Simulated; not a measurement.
# Deformation potentials of KBaLaWO6 (F-43m) by GW

Wanted: gap changes of KBaLaWO6 (F-43m) under several strains (per length; ions relaxed at each).

Main program and level: unnamed code; a semilocal functional, HSE06 and G0W0, plane waves, PAW.

Most raw output is cut from this account.

## Step 1: Starting point

The structure is cubic, space group F-43m (No. 216). Conventional cell: a = 8.689 Å, b = 8.689 Å, c = 8.689 Å, α = 90.00°, β = 90.00°, γ = 90.00°. Nearest to K lie 12 O at 3.08 Å. Nearest to Ba lie 12 O at 3.08 Å. La has 6 O at 2.39 Å nearest. Nearest to W lie 6 O at 1.96 Å. O has 1 W at 1.96 Å and 1 La at 2.39 Å and 2 K at 3.08 Å and 2 Ba at 3.08 Å nearest. Farther neighbours and most contacts between anions are not listed.

The start is the Materials Project's (PBE, PBE+U or r2SCAN) relaxed structure. Spin-orbit coupling is left out unless a step names it.

## Step 2: Unstrained: relaxing the ions

Gaps follow bond lengths, so the structure is brought to rest first.

This step: DFT, PBE, plane waves, PAW; PAW set soft_1.

input.yaml

```yaml
crystal:
  lattice:
    - [0.0, 4.34454689, 4.34454689]
    - [4.34454689, 0.0, 4.34454689]
    - [4.34454689, 4.34454689, 0.0]
  atoms:
    - { symbol: K, position: [0.25, 0.25, 0.25] }
    - { symbol: Ba, position: [0.75, 0.75, 0.75] }
    - { symbol: La, position: [0.0, 0.0, 0.0] }
    - { symbol: W, position: [0.5, 0.5, 0.5] }
    - { symbol: O, position: [0.72548586, 0.27451414, 0.27451414] }
    - { symbol: O, position: [0.27451414, 0.72548586, 0.72548586] }
    - { symbol: O, position: [0.72548586, 0.72548586, 0.27451414] }
    - { symbol: O, position: [0.27451414, 0.27451414, 0.72548586] }
    - { symbol: O, position: [0.27451414, 0.72548586, 0.27451414] }
    - { symbol: O, position: [0.72548586, 0.27451414, 0.72548586] }
kpoints:
  mp_grid: { grid: [4, 4, 4] }
hamiltonian:
  xc: pbe
  pseudopotentials: { kind: paw, paw: { folder: soft_1 } }
scf:
  occupations: { method: fermi_dirac, width: 0.02 }
relax:
  f_tol: 0.01
```

Launch:

```bash
$ dft run input.yaml --threads 2 --pin off --max-ram 92160MiB --backend cuda --events-out ev --progress --plain --runs-dir out --devices 1 --max-vram 13GiB
```

Wall time 9.1 s (1 × NVIDIA H100 80GB HBM3 (shared by 6 runs) with 2 threads of AMD EPYC 7R13 (Zen 3), shared host); peak memory 1 GiB; 11 s of CPU time.

Relaxation path:

| step | energy less that of the first step (eV) | largest force component (eV/Å) |
| --- | --- | --- |
| 1 | 0.0000 | 0.4973 |
| 2 | -0.0177 | 0.1632 |
| 3 | -0.0197 | 0.0011 |
| 4 | -0.0197 | 0.0012 |

The run keeps the 24 symmetry operations that it works with, so distortions that break them were not tested.

The atoms that moved most (Å):

| atom | dx | dy | dz | length |
| --- | --- | --- | --- | --- |
| O6 | -0.013 | 0.000 | 0.000 | 0.013 |
| O10 | 0.000 | -0.013 | 0.000 | 0.013 |
| O7 | 0.000 | 0.000 | -0.013 | 0.013 |
| O8 | 0.000 | 0.000 | 0.013 | 0.013 |
| O9 | 0.000 | 0.013 | 0.000 | 0.013 |
| O5 | 0.013 | 0.000 | 0.000 | 0.013 |

## Step 3: Unstrained: PBE

input.yaml

```yaml
crystal:
  lattice:
    - [0.0, 4.34454689, 4.34454689]
    - [4.34454689, 0.0, 4.34454689]
    - [4.34454689, 4.34454689, 0.0]
  atoms:
    - { symbol: K, position: [0.25, 0.25, 0.25] }
    - { symbol: Ba, position: [0.75, 0.75, 0.75] }
    - { symbol: La, position: [0.0, 0.0, 0.0] }
    - { symbol: W, position: [0.5, 0.5, 0.5] }
    - { symbol: O, position: [0.7239702255, 0.2760297745, 0.2760297745] }
    - { symbol: O, position: [0.2760297745, 0.7239702255, 0.7239702255] }
    - { symbol: O, position: [0.7239702255, 0.7239702255, 0.2760297745] }
    - { symbol: O, position: [0.2760297745, 0.2760297745, 0.7239702255] }
    - { symbol: O, position: [0.2760297745, 0.7239702255, 0.2760297745] }
    - { symbol: O, position: [0.7239702255, 0.2760297745, 0.7239702255] }
kpoints:
  mp_grid: { grid: [6, 6, 6] }
  band_path:
    path:
      - [0.0, 0.0, 0.0]
      - [-0.5, -0.5, 0.0]
      - [-0.375, -0.375, 0.25]
      - [-0.375, 0.0, 0.375]
      - [0.0, 0.0, 0.5]
      - [-0.5, -0.25, 0.25]
    npoints: 1
hamiltonian:
  xc: pbe
  pseudopotentials: { kind: paw, paw: { folder: soft_1 } }
scf:
  occupations: { method: fermi_dirac, width: 0.02 }
  n_extra_bands: 7
output:
  eigenvalues: true
  forces: true
  stress: true
```

Run time: 10 s. Hardware: 1 × NVIDIA H100 80GB HBM3 (shared by 6 runs) with 2 threads; peak memory 1 GiB; 7.4 s of CPU time.

Numbers from this step:

| Quantity | Value |
| --- | --- |
| pressure | -1.692 GPa |
| gap | 2.542 eV |
| valence top at | Γ |
| conduction bottom at | X |
| least direct gap | 2.573 eV |

The gap is indirect, with the least direct gap 0.03 eV higher.

## Step 4: Unstrained: G0W0

Now the one-shot GW correction: screening in the RPA, then the self-energy of the levels asked for. This step takes PAW set soft_1 files.

This step: G0W0 on PBE, plane waves, PAW; PAW set soft_1.

input.yaml, the sections that differ from step 3:

```yaml
kpoints:
  mp_grid: { grid: [4, 4, 4] }
scf:
  occupations: { method: fixed }
gw:
  n_empty_bands: 616
  ecut_chi: 140
  qp_bands: [v3, c3]
  qp_kpoints: band_edges
  screening: { model: contour_deformation }
# crystal, hamiltonian: as in step 3
# output: removed
```

Run time: 30 s. Hardware: 1 × NVIDIA H100 80GB HBM3 (shared by 6 runs) with 2 threads; peak memory 2.2 GiB; 39 s of CPU time.

This step gave:

* bands summed: 656
* RPA ε∞ on this mesh (eigenvalues): 4.400, 4.400, 4.400
* plane waves in the screening matrix: 609
* q-points in the mesh: 64
* G0W0 gap on the mesh: 3.731 eV
* k of the valence top: 0, 0, 0
* k of the conduction bottom: 0, -0.5, -0.5
* starting gap on the mesh: 2.542 eV
* Z at the valence top: 0.7209
* Z at the conduction bottom: 0.7920
* least direct G0W0 gap on the computed points: 3.768 eV

The gap on the mesh goes from 2.54 eV to 3.73 eV, a correction of +1.19 eV. Between the two edge states, bare exchange in place of the xc potential would open the gap by 10.05 eV, and correlation takes back 8.86 eV.

## Step 5: Unstrained: HSE06

HSE06 mixes in a quarter of exact exchange at short range. Exchange couples all pairs of k points, which makes a full band path dear, so levels are read on the mesh and at chosen points.

This step: DFT, HSE06, plane waves, PAW; PAW set soft_1.

Changes to input.yaml since step 4:

```diff
@@ -18,4 +18,13 @@
   mp_grid: { grid: [4, 4, 4] }
+  band_path:
+    path:
+      - [0.0, 0.0, 0.0]
+      - [-0.5, -0.5, 0.0]
+      - [-0.375, -0.375, 0.25]
+      - [-0.375, 0.0, 0.375]
+      - [0.0, 0.0, 0.5]
+      - [-0.5, -0.25, 0.25]
+    npoints: 1
 hamiltonian:
-  xc: pbe
+  xc: hse06
   pseudopotentials: { kind: paw, paw: { folder: soft_1 } }
@@ -23,7 +32,4 @@
   occupations: { method: fixed }
-gw:
-  n_empty_bands: 616
-  ecut_chi: 140
-  qp_bands: [v3, c3]
-  qp_kpoints: band_edges
-  screening: { model: contour_deformation }
+  n_extra_bands: 7
+output:
+  eigenvalues: true
```

The job ended after 45 s (1 × NVIDIA H100 80GB HBM3 (shared by 6 runs) with 2 threads; peak memory 1.5 GiB).

This step gave:

- gap: 3.841 eV
- valence top at: Γ
- conduction bottom at: X
- least direct gap: 3.871 eV
- exact-exchange fraction: 0.25

The gap stands +1.30 eV against PBE.

## Step 6: Hydrostatic -1.5 %: relaxing the ions

This step: DFT, PBE, plane waves, PAW; PAW set soft_1.

The cell differs from the one that the last finished run ended in (a 6.144 → 6.052 Å, b 6.144 → 6.052 Å, c 6.144 → 6.052 Å).

input.yaml

```yaml
crystal:
  lattice:
    - [0.0, 4.2793786866, 4.2793786866]
    - [4.2793786866, 0.0, 4.2793786866]
    - [4.2793786866, 4.2793786866, 0.0]
  atoms:
    - { symbol: K, position: [0.25, 0.25, 0.25] }
    - { symbol: Ba, position: [0.75, 0.75, 0.75] }
    - { symbol: La, position: [0.0, 0.0, 0.0] }
    - { symbol: W, position: [0.5, 0.5, 0.5] }
    - { symbol: O, position: [0.7239702255, 0.2760297745, 0.2760297745] }
    - { symbol: O, position: [0.2760297745, 0.7239702255, 0.7239702255] }
    - { symbol: O, position: [0.7239702255, 0.7239702255, 0.2760297745] }
    - { symbol: O, position: [0.2760297745, 0.2760297745, 0.7239702255] }
    - { symbol: O, position: [0.2760297745, 0.7239702255, 0.2760297745] }
    - { symbol: O, position: [0.7239702255, 0.2760297745, 0.7239702255] }
kpoints:
  mp_grid: { grid: [4, 4, 4] }
hamiltonian:
  xc: pbe
  pseudopotentials: { kind: paw, paw: { folder: soft_1 } }
scf:
  occupations: { method: fermi_dirac, width: 0.02 }
relax:
  f_tol: 0.01
```

Wall time 14 s (1 × NVIDIA H100 80GB HBM3 (shared by 6 runs) with 2 threads); peak memory 1 GiB; 10 s of CPU time.

Relaxation path:

| step | energy less that of the first step (eV) | largest force component (eV/Å) |
| --- | --- | --- |
| 1 | 0.0000 | 0.5126 |
| 2 | -0.0162 | 0.1529 |
| 3 | -0.0178 | 0.0009 |
| 4 | -0.0178 | 0.0008 |

The run keeps the 24 symmetry operations that it works with, so distortions that break them were not tested.

The atoms that moved most (Å):

| atom | dx | dy | dz | length |
| --- | --- | --- | --- | --- |
| O8 | 0.000 | 0.000 | -0.012 | 0.012 |
| O5 | -0.012 | 0.000 | 0.000 | 0.012 |
| O9 | 0.000 | -0.012 | 0.000 | 0.012 |
| O6 | 0.012 | 0.000 | 0.000 | 0.012 |
| O10 | 0.000 | 0.012 | 0.000 | 0.012 |
| O7 | 0.000 | 0.000 | 0.012 | 0.012 |

## Step 7: Hydrostatic -1.5 %: PBE

input.yaml

```yaml
crystal:
  lattice:
    - [0.0, 4.2793786866, 4.2793786866]
    - [4.2793786866, 0.0, 4.2793786866]
    - [4.2793786866, 4.2793786866, 0.0]
  atoms:
    - { symbol: K, position: [0.25, 0.25, 0.25] }
    - { symbol: Ba, position: [0.75, 0.75, 0.75] }
    - { symbol: La, position: [0.0, 0.0, 0.0] }
    - { symbol: W, position: [0.5, 0.5, 0.5] }
    - { symbol: O, position: [0.7253298595, 0.2746701405, 0.2746701405] }
    - { symbol: O, position: [0.2746701405, 0.7253298595, 0.7253298595] }
    - { symbol: O, position: [0.7253298595, 0.7253298595, 0.2746701405] }
    - { symbol: O, position: [0.2746701405, 0.2746701405, 0.7253298595] }
    - { symbol: O, position: [0.2746701405, 0.7253298595, 0.2746701405] }
    - { symbol: O, position: [0.7253298595, 0.2746701405, 0.7253298595] }
kpoints:
  mp_grid: { grid: [6, 6, 6] }
  band_path:
    path:
      - [0.0, 0.0, 0.0]
      - [-0.5, -0.5, 0.0]
      - [-0.375, -0.375, 0.25]
      - [-0.375, 0.0, 0.375]
      - [0.0, 0.0, 0.5]
      - [-0.5, -0.25, 0.25]
    npoints: 1
hamiltonian:
  xc: pbe
  pseudopotentials: { kind: paw, paw: { folder: soft_1 } }
scf:
  occupations: { method: fermi_dirac, width: 0.02 }
  n_extra_bands: 7
output:
  eigenvalues: true
  forces: true
  stress: true
```

Wall time 12 s (1 × NVIDIA H100 80GB HBM3 (shared by 6 runs) with 2 threads); peak memory 1 GiB.

This step gave:

```
pressure             : 3.977 GPa
gap                  : 2.635 eV
valence top at       : Γ
conduction bottom at : X
least direct gap     : 2.667 eV
```

The gap is indirect, with the least direct gap 0.03 eV higher.

## Step 8: Hydrostatic -1.5 %: G0W0

This step: G0W0 on PBE, plane waves, PAW; PAW set soft_1.

input.yaml, the sections that differ from step 7:

```yaml
kpoints:
  mp_grid: { grid: [4, 4, 4] }
scf:
  occupations: { method: fixed }
gw:
  n_empty_bands: 616
  ecut_chi: 140
  qp_bands: [v3, c3]
  qp_kpoints: band_edges
  screening: { model: contour_deformation }
# crystal, hamiltonian: as in step 7
# output: removed
```

It took 35 s on 1 × NVIDIA H100 80GB HBM3 (shared by 6 runs) with 2 threads; peak memory 2.1 GiB; 38 s of CPU time.

Numbers from this step:

```
bands summed                                 : 656
RPA ε∞ on this mesh (eigenvalues)            : 4.413, 4.413, 4.413
plane waves in the screening matrix          : 609
G0W0 gap on the mesh                         : 3.855 eV
k of the valence top                         : 0, 0, 0
k of the conduction bottom                   : 0, -0.5, -0.5
starting gap on the mesh                     : 2.634 eV
least direct G0W0 gap on the computed points : 3.896 eV
```

The gap on the mesh goes from 2.63 eV to 3.86 eV, a correction of +1.22 eV. Between the two edge states, bare exchange in place of the xc potential would open the gap by 10.09 eV, and correlation takes back 8.87 eV.

## Step 9: Hydrostatic -1.5 %: HSE06

This step: DFT, HSE06, plane waves, PAW; PAW set soft_1.

Changes to input.yaml since step 8:

```diff
@@ -18,4 +18,13 @@
   mp_grid: { grid: [4, 4, 4] }
+  band_path:
+    path:
+      - [0.0, 0.0, 0.0]
+      - [-0.5, -0.5, 0.0]
+      - [-0.375, -0.375, 0.25]
+      - [-0.375, 0.0, 0.375]
+      - [0.0, 0.0, 0.5]
+      - [-0.5, -0.25, 0.25]
+    npoints: 1
 hamiltonian:
-  xc: pbe
+  xc: hse06
   pseudopotentials: { kind: paw, paw: { folder: soft_1 } }
@@ -23,7 +32,8 @@
   occupations: { method: fixed }
-gw:
-  n_empty_bands: 616
-  ecut_chi: 140
-  qp_bands: [v3, c3]
-  qp_kpoints: band_edges
-  screening: { model: contour_deformation }
+  n_extra_bands: 7
+output:
+  eigenvalues: true
+  write_density: true
+  write_potential: true
+  elf: true
+  volumetric_format: npy
```

Run time: 45 s. Hardware: 1 × NVIDIA H100 80GB HBM3 (shared by 6 runs) with 2 threads; peak memory 1.4 GiB.

This step gave:

```
gap                  : 3.952 eV
valence top at       : Γ
conduction bottom at : X
least direct gap     : 3.985 eV
```

The gap stands +1.32 eV against PBE.

## Step 10: Hydrostatic +0.5 %: relaxing the ions

This step: DFT, PBE, plane waves, PAW; PAW set soft_1.

The cell differs from the one that the last finished run ended in (a 6.052 → 6.175 Å, b 6.052 → 6.175 Å, c 6.052 → 6.175 Å).

input.yaml

```yaml
crystal:
  lattice:
    - [0.0, 4.3662696244, 4.3662696244]
    - [4.3662696244, 0.0, 4.3662696244]
    - [4.3662696244, 4.3662696244, 0.0]
  atoms:
    - { symbol: K, position: [0.25, 0.25, 0.25] }
    - { symbol: Ba, position: [0.75, 0.75, 0.75] }
    - { symbol: La, position: [0.0, 0.0, 0.0] }
    - { symbol: W, position: [0.5, 0.5, 0.5] }
    - { symbol: O, position: [0.7239702255, 0.2760297745, 0.2760297745] }
    - { symbol: O, position: [0.2760297745, 0.7239702255, 0.7239702255] }
    - { symbol: O, position: [0.7239702255, 0.7239702255, 0.2760297745] }
    - { symbol: O, position: [0.2760297745, 0.2760297745, 0.7239702255] }
    - { symbol: O, position: [0.2760297745, 0.7239702255, 0.2760297745] }
    - { symbol: O, position: [0.7239702255, 0.2760297745, 0.7239702255] }
kpoints:
  mp_grid: { grid: [4, 4, 4] }
hamiltonian:
  xc: pbe
  pseudopotentials: { kind: paw, paw: { folder: soft_1 } }
scf:
  occupations: { method: fermi_dirac, width: 0.02 }
relax:
  f_tol: 0.01
```

It took 14 s on 1 × NVIDIA H100 80GB HBM3 (shared by 6 runs) with 2 threads; peak memory 1 GiB; 9.6 s of CPU time.

Hardly anything moved in the relaxation; the energy changed by under 0.2 meV an atom.

## Step 11: Hydrostatic +0.5 %: PBE

input.yaml

```yaml
crystal:
  lattice:
    - [0.0, 4.3662696244, 4.3662696244]
    - [4.3662696244, 0.0, 4.3662696244]
    - [4.3662696244, 4.3662696244, 0.0]
  atoms:
    - { symbol: K, position: [0.25, 0.25, 0.25] }
    - { symbol: Ba, position: [0.75, 0.75, 0.75] }
    - { symbol: La, position: [0.0, 0.0, 0.0] }
    - { symbol: W, position: [0.5, 0.5, 0.5] }
    - { symbol: O, position: [0.7234981487, 0.2765018513, 0.2765018513] }
    - { symbol: O, position: [0.2765018513, 0.7234981487, 0.7234981487] }
    - { symbol: O, position: [0.7234981487, 0.7234981487, 0.2765018513] }
    - { symbol: O, position: [0.2765018513, 0.2765018513, 0.7234981487] }
    - { symbol: O, position: [0.2765018513, 0.7234981487, 0.2765018513] }
    - { symbol: O, position: [0.7234981487, 0.2765018513, 0.7234981487] }
kpoints:
  mp_grid: { grid: [6, 6, 6] }
  band_path:
    path:
      - [0.0, 0.0, 0.0]
      - [-0.5, -0.5, 0.0]
      - [-0.375, -0.375, 0.25]
      - [-0.375, 0.0, 0.375]
      - [0.0, 0.0, 0.5]
      - [-0.5, -0.25, 0.25]
    npoints: 1
hamiltonian:
  xc: pbe
  pseudopotentials: { kind: paw, paw: { folder: soft_1 } }
scf:
  occupations: { method: fermi_dirac, width: 0.02 }
  n_extra_bands: 7
output:
  eigenvalues: true
  forces: true
  stress: true
```

Elapsed: 10 s, on 1 × NVIDIA H100 80GB HBM3 (shared by 6 runs) with 2 threads; peak memory 1 GiB; 8.2 s of CPU time.

Numbers from this step:

| Property | Result |
| --- | --- |
| pressure | -3.311 GPa |
| gap | 2.512 eV |
| valence top at | Γ |
| conduction bottom at | X |
| least direct gap | 2.542 eV |

The gap is indirect, with the least direct gap 0.03 eV higher.

## Step 12: Hydrostatic +0.5 %: G0W0

This step: G0W0 on PBE, plane waves, PAW; PAW set soft_1.

input.yaml, the sections that differ from step 11:

```yaml
kpoints:
  mp_grid: { grid: [4, 4, 4] }
scf:
  occupations: { method: fixed }
gw:
  n_empty_bands: 616
  ecut_chi: 140
  qp_bands: [v3, c3]
  qp_kpoints: band_edges
  screening: { model: contour_deformation }
# crystal, hamiltonian: as in step 11
# output: removed
```

Wall time 32 s (1 × NVIDIA H100 80GB HBM3 (shared by 6 runs) with 2 threads); peak memory 2.2 GiB.

This step gave:

* bands summed: 656
* RPA ε∞ on this mesh (eigenvalues): 4.398, 4.398, 4.398
* plane waves in the screening matrix: 609
* G0W0 gap on the mesh: 3.689 eV
* k of the valence top: 0, 0, 0
* k of the conduction bottom: 0, -0.5, -0.5
* starting gap on the mesh: 2.512 eV
* least direct G0W0 gap on the computed points: 3.726 eV

The gap on the mesh goes from 2.51 eV to 3.69 eV, a correction of +1.18 eV. Between the two edge states, bare exchange in place of the xc potential would open the gap by 10.04 eV, and correlation takes back 8.86 eV.

## Step 13: Hydrostatic +0.5 %: HSE06

This step: DFT, HSE06, plane waves, PAW; PAW set soft_1.

Changes to input.yaml since step 12:

```diff
@@ -18,4 +18,13 @@
   mp_grid: { grid: [4, 4, 4] }
+  band_path:
+    path:
+      - [0.0, 0.0, 0.0]
+      - [-0.5, -0.5, 0.0]
+      - [-0.375, -0.375, 0.25]
+      - [-0.375, 0.0, 0.375]
+      - [0.0, 0.0, 0.5]
+      - [-0.5, -0.25, 0.25]
+    npoints: 1
 hamiltonian:
-  xc: pbe
+  xc: hse06
   pseudopotentials: { kind: paw, paw: { folder: soft_1 } }
@@ -23,7 +32,4 @@
   occupations: { method: fixed }
-gw:
-  n_empty_bands: 616
-  ecut_chi: 140
-  qp_bands: [v3, c3]
-  qp_kpoints: band_edges
-  screening: { model: contour_deformation }
+  n_extra_bands: 7
+output:
+  eigenvalues: true
```

Run time: 39 s. Hardware: 1 × NVIDIA H100 80GB HBM3 (shared by 6 runs) with 2 threads; peak memory 1.5 GiB.

This step gave:

| Item | Value |
| --- | --- |
| gap | 3.805 eV |
| valence top at | Γ |
| conduction bottom at | X |
| least direct gap | 3.834 eV |

The gap stands +1.29 eV against PBE.

[end of part 1 of 3]

[Paths, hosts, dates, memory and timing lines, banners, echoed tables and standing remarks are left out of the program output.]

[Logs are printed without paths, hosts, clocks, repeated set-up lines and the standing remarks that a program may print on its own settings, such as how far it seeks lower states.]

[Runs of the session that timed out or met a known fault of the program may be left out.]

[Cells called generated may have been cut or substituted from an entry of the Crystallography Open Database or the Materials Project.]

[Hosts, paths, dates, database ids (printed as entryN), source tags and the programs' standing remarks are cut or masked in the printed files.]
